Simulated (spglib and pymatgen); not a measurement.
```
CELL_PARAMETERS angstrom
      2.23213     1.28872     8.13438
     -2.23213     1.28872     8.13438
      0.00000    -2.57744     8.13438
ATOMIC_POSITIONS crystal
  Tb 0.00000 0.00000 0.00000
  Tl 0.50000 0.50000 0.50000
  Te 0.73808 0.73808 0.73808
  Te 0.26192 0.26192 0.26192
```

### Question
Write the same structure as an XYZ file.

### Answer

```xyz
4
Lattice="2.2321 1.2887 8.1344 -2.2321 1.2887 8.1344 0.0000 -2.5774 8.1344" Properties=species:S:1:pos:R:3 pbc="T T T"
Tb     2.2321     1.2887     8.1344
Tl     0.0000     0.0000    12.2016
Te     0.0000     0.0000    18.0114
Te     0.0000     0.0000     6.3917
```

Structure: Materials Project mp-999121, relaxed with DFT. Worked out with spglib and pymatgen to 0.01 Å.
